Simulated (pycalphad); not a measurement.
All values are pycalphad results on the COST 507 light-alloy database (1999) (1 atm), not direct measurements. These are 1990s assessments: newer ones move some temperatures and phases. Diffusion is slow at the low end, where real alloys seldom reach equilibrium.

Q: How does the equilibrium phase assembly of Al-1.02Cu-0.24Li (at.%) change on cooling from 1100 K to 400 K?

A: 
| T (K) | phases above | phases below |
|---|---|---|
| 927.5 | LIQUID | FCC_A1 + LIQUID |
| 874.3 | FCC_A1 + LIQUID | FCC_A1 |
| 721.1 | FCC_A1 | ALCU_THETA + FCC_A1 |
| 561.4 | ALCU_THETA + FCC_A1 | ALCULI_TB + ALCU_THETA + FCC_A1 |
Changes were sought between steps of 20 K, so a narrower field can be missed.

Database names, with the compositions (at.%) that they take in these runs: ALCU_THETA: Al 67 Cu 33; ALCULI_TB: Al 60 Cu 32 Li 8. FCC_A1 is fcc.
